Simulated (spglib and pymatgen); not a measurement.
An unreduced description of a crystal follows.

```
BaSm2O4
1.0
    2.98798    -1.93546    -0.09625
   -2.51378   -10.25231    -3.65200
    4.98538     1.72796   -11.75548
Ba O Sm
4 16 8
Cartesian
  5.42258  -3.47660 -10.37605
  2.26551  -8.38001  -9.78290
  2.95234  -4.30664  -4.48380
 -0.20473  -9.21006  -3.89065
  0.14611 -11.95272  -3.73521
  3.48193  -3.10037 -12.29972
  3.73332  -5.92287 -13.62621
  3.92479  -8.97824 -12.12995
  0.60590  -4.58067  -5.92899
  2.42421  -1.79515  -5.49457
  5.07174  -0.73394 -10.53149
  3.45841  -0.07991  -7.87982
  2.79364 -10.89151  -8.77213
  1.29306  -3.70842  -2.13675
  1.28524  -0.41897  -2.63863
  3.35177  -3.50047  -8.29497
  1.39231  -6.75135  -3.75374
  1.62397  -6.17053  -8.24146
  1.86608  -9.18619  -5.97173
  3.82555  -5.93531 -10.51296
  4.41221  -1.93277  -6.89891
  1.21586  -6.90771  -6.08717
  1.80571  -8.92019 -13.19470
  0.80564 -10.75388  -7.36779
  0.01338  -5.67821  -2.25310
  5.20447  -7.00845 -12.01360
  4.00199  -5.77895  -8.17953
  0.42416  -1.83101  -0.97575
```

Q: Find the space group, the conventional cell and the occupied Wyckoff positions.

A: Orthorhombic, point group mmm, Pearson symbol oP28; the primitive cell holds 28 atoms. Sites, in one of the equivalent choices of origin:

Space group Pnma (No. 62); a = 10.587 Å, b = 3.561 Å, c = 12.383 Å, α = β = γ = 90.00°

| atom | site | symmetry | x | y | z |
|---|---|---|---|---|---|
| Ba | 4c | .m. | 0.2480 | 0.2500 | 0.6483 |
| Sm | 4c | .m. | 0.0771 | 0.2500 | 0.8888 |
| Sm | 4c | .m. | 0.0768 | 0.2500 | 0.3890 |
| O | 4c | .m. | 0.0707 | 0.2500 | 0.0756 |
| O | 4c | .m. | 0.0172 | 0.7500 | 0.2825 |
| O | 4c | .m. | 0.3804 | 0.2500 | 0.0183 |
| O | 4c | .m. | 0.2894 | 0.2500 | 0.3341 |

The structure is the DFT-relaxed one (GGA, GGA+U or r2SCAN) of Materials Project entry mp-17960. By spglib and pymatgen, symprec 0.01 Å.
